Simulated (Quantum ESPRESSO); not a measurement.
## An isovalent swap in BaS: field gradients

Host, cell and atoms relaxed with PBE and no dispersion term (field gradients by PBE PAW (JTH datasets; density from pw.x of a modified build of Quantum ESPRESSO, gradients reconstructed from it by a script), 20 Ha, k-mesh 4×4×4 through Γ):

```tsv
site	site symmetry	Vzz (10²¹ V/m²)	η_Q	∣C_Q∣ (MHz)
Ba (atoms 1, 3, 5, 7)	m-3m	0	–	0 (¹³⁷Ba)
S (atoms 2, 4, 6, 8)	m-3m	0	–	0 (³³S)
```

Its cell: a = 6.4489 Å, b = 6.4489 Å, c = 6.4489 Å, α = 90.00°, β = 90.00°, γ = 90.00°.

Changed cell (atom 2 is the new one; 22.5 Ha, k-mesh 4×4×4 through Γ):

```
CELL_PARAMETERS angstrom
      6.30258     0.00000     0.00000
      0.00000     6.30258     0.00000
      0.00000     0.00000     6.30258
ATOMIC_POSITIONS crystal
  Ba 0.00000 0.00000 0.00000
  O  0.50000 0.00000 0.00000
  Ba 0.00000 0.50000 0.50000
  S  0.50000 0.50000 0.50000
  Ba 0.50000 0.00000 0.50000
  S  0.00000 0.00000 0.50000
  Ba 0.50000 0.50000 0.00000
  S  0.00000 0.50000 0.00000
```
The cell was made here from a computed Materials Project entry: one of 4 S replaced by O, cell and atoms relaxed (PBE without dispersion, pw.x of Quantum ESPRESSO, symmetry kept). The parent is BaS in Fm-3m; whether this form has been observed was not checked. The swapped cell is a model, not a known phase. Stability against distortions was not tested.

Quadrupole moments taken as inputs (sizes, barn, from the tables of PySCF and pymatgen): ¹³⁷Ba 0.245, ³³S 0.0678, ¹⁷O 0.0256.

Principal values are ordered |Vxx| ≤ |Vyy| ≤ |Vzz|, η = (Vxx − Vyy)/Vzz, and C_Q = eQVzz/h is given by its size. Cores are frozen. Ba had no test against all-electron runs. Spin–orbit coupling is left out, a limit on Ba. The structure is static (0 K, no zero-point motion).

Task: What do the sites of the changed cell show?

Result: 
| site | distance to atom 2 (Å) | Vzz (10²¹ V/m²) | η_Q | ∣C_Q∣ (MHz) |
|---|---|---|---|---|
| Ba1 (atoms 1, 5, 7) | 3.15 | 6.13 | 0.00 | 36.3 |
| O (atom 2) | – | 0 | – | 0 |
| Ba2 (atom 3) | 5.46 | 0 | – | 0 |
| S (atoms 4, 6, 8) | 4.46 | under 0.2 | – | under 0.32 |
The swap repeats in every cell, so this is an ordered compound and not a dilute impurity.
